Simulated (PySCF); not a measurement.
Gas-phase reaction: Sn₂O₂ + H₂O₂ → 2 SnO₂ + 2 H

Method: PySCF energies plus ideal-gas RRHO corrections (1 bar). S°(298 K) at PBE0/def2-TZVP differs from the NASA 1993 table for H₂O₂ (-8 J/mol/K); whether the harmonic model or the table's entry is off was not settled. † marks an energy on the PBE0/def2-TZVP geometry and frequencies; other levels use their own. MP2 freezes the core. Open shells (unrestricted): H (multiplicity 2); the rest are closed-shell singlets. Sn: scalar-relativistic def2 core potential, no spin-orbit coupling. No R ln 2 is added for the mirror-image form of H₂O₂. Sn₂O₂, SnO₂: computed as isolated molecules; such fragments, hydroxides, amides, oligomers or adducts are transient or little studied in the gas. MP2 isn't extrapolated to the basis-set limit; its ΔH°(298 K) is 840.3 kJ in def2-SVP and 807.6 kJ in def2-TZVPP. The harmonic model lacks anharmonicity and excited electronic states, which grow with temperature; levels with a mode under 35 cm⁻¹ are left out. Internal rotation in H₂O₂ is treated as a harmonic vibration of one conformer, which makes the entropy rough.

| level | ΔE electronic, kJ | ΔH°(298 K), kJ | ΔS°(298 K), J/K | ΔG°(1200 K), kJ |
|---|---|---|---|---|
| M06-2X/def2-TZVP† | 987 | 936 | 200 | 675 |
| MP2/def2-SVP† | 891 | 840 | 200 | 579 |
| PBE0/def2-SVP† | 1028 | 977 | 200 | 716 |
| PBE0/def2-TZVP | 942 | 891 | 200 | 630 |
| r2SCAN/def2-TZVP† | 906 | 855 | 200 | 594 |
| ωB97X-V/def2-TZVP† | 972 | 922 | 200 | 661 |
ΔH° is lowest at MP2/def2-SVP† and highest at PBE0/def2-SVP†. No reference value is set beside these.
